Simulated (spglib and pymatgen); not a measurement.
HoInRh structure problem

A powder of HoInRh is hexagonal.

Simulated powder pattern, Cu Kα1, λ = 1.54056 Å (kinematic, ideal powder, no thermal factors, no anomalous dispersion; the 18 strongest lines at most, above 1 %, up to 2θ = 90°):

| 2θ (°) | I/Imax (%) |
|---|---|
| 27.68 | 6.3 |
| 33.20 | 100 |
| 36.08 | 83 |
| 36.90 | 45 |
| 42.05 | 34 |
| 43.75 | 19 |
| 46.33 | 24 |
| 51.09 | 13 |
| 56.59 | 17 |
| 60.65 | 21 |
| 64.34 | 18 |
| 67.73 | 28 |
| 71.43 | 9.5 |
| 77.43 | 8.6 |
| 78.03 | 9.1 |
| 78.53 | 5.4 |
| 79.10 | 8.2 |
| 87.95 | 4.9 |

Problem. What lattice and cell parameters give these lines?

Solution. Centring P, a = 7.437 Å, b = 7.437 Å, c = 3.916 Å, α = 90.00°, β = 90.00°, γ = 120.00°. Lines: 27.68° (2 0 -2 0), 33.20° (1 1 -2 1), 36.08° (2 0 -2 1), 36.90° (2 1 -3 0), 42.05° (3 0 -3 0), 43.75° (2 1 -3 1), 46.33° (0002), 51.09° (3 1 -4 0), 56.59° (3 1 -4 1), 60.65° (2 1 -3 2), 64.34° (3 0 -3 2), 67.73° (3 2 -5 1), 71.43° (3 1 -4 2), 77.43° (1 1 -2 3), 78.03° (5 0 -5 1), 78.53° (4 2 -6 0), 79.10° (2 0 -2 3), 87.95° (5 1 -6 1). The structure behind the pattern has space group P-62m (No. 189); the lines alone need not fix it.

Coordinates from mp-11104 of the Materials Project (computed, not measured). By spglib and pymatgen, symprec 0.01 Å.
